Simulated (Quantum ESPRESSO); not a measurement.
Electric field gradients in RbBr (changed cell)

```yaml
crystal:
  lattice:
    - [4.10545, 0.00000, 0.00000]
    - [0.00000, 4.10545, 0.00000]
    - [0.00000, 0.00000, 4.16734]
  atoms:
    - { symbol: Rb, position: [0.00000, 0.00000, 0.00000] }
    - { symbol: Br, position: [0.50000, 0.50000, 0.50000] }
```
The cell was made here from a computed Materials Project entry: strained by +1 % along the cube axis and by -0.5 % across it, atoms relaxed (PBE without dispersion, pw.x of a modified build of Quantum ESPRESSO, symmetry kept). The parent is RbBr in Pm-3m; whether this form has been observed was not checked. Stability against distortions was not tested.

Convention: |Vzz| is the largest principal value, η_Q = (Vxx − Vyy)/Vzz, |C_Q| = |eQVzz/h|. Cores are frozen. Against all-electron runs on small test molecules, this scheme's |Vzz| missed by −5 % on Br. Rb had no test against all-electron runs.

Quadrupole moments taken as inputs (sizes, barn, from the tables of PySCF and pymatgen): ⁸⁵Rb 0.276, ⁷⁹Br 0.313.

### Question
What do the calculations give at each independent site (field gradients by the PAW reconstruction of the field gradient on a scalar-relativistic PBE ground state (Quantum ESPRESSO, JTH datasets), 20 Ha, k-mesh 6×6×6 through Γ)?

### Answer
```csv
site,site symmetry,Vzz (a.u.),η_Q,∣C_Q∣ (MHz)
Rb (atom 1),4/mmm,-0.037,0.00,2.40 (⁸⁵Rb)
Br (atom 2),4/mmm,0.071,0.00,5.25 (⁷⁹Br)
```
